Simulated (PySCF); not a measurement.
Gas-phase reaction: 2 CH3SiH + CH2CF2 + 4 C3H6 (cyclic) = 2 (CH3)3SiF + 2 C5H8 (cyclic)

Method: PySCF energies plus ideal-gas RRHO corrections (1 bar). † marks an energy on the PBE0/def2-TZVP geometry and frequencies. MP2 freezes the core. All species are closed-shell singlets. B3LYP is the form with VWN-RPA correlation. CH3SiH: computed as isolated molecules; such fragments, hydroxides, amides, oligomers or adducts are transient or little studied in the gas. MP2 isn't extrapolated to the basis-set limit.

LDA/def2-TZVP† gives ΔH°(298 K) = -1343 kJ.

**Question.** What do BLYP/def2-TZVP†, MP2/def2-TZVPP†, B3LYP/def2-TZVP† give?

**Answer.** BLYP/def2-TZVP†: -1199 kJ; MP2/def2-TZVPP†: -1375 kJ; B3LYP/def2-TZVP†: -1251 kJ. For scale, ΔH°(298 K) is -1343 kJ at this level, -1310 kJ at ωB97M-V/def2-TZVP†, and runs from -1375 to -942 kJ over the 18 levels computed.
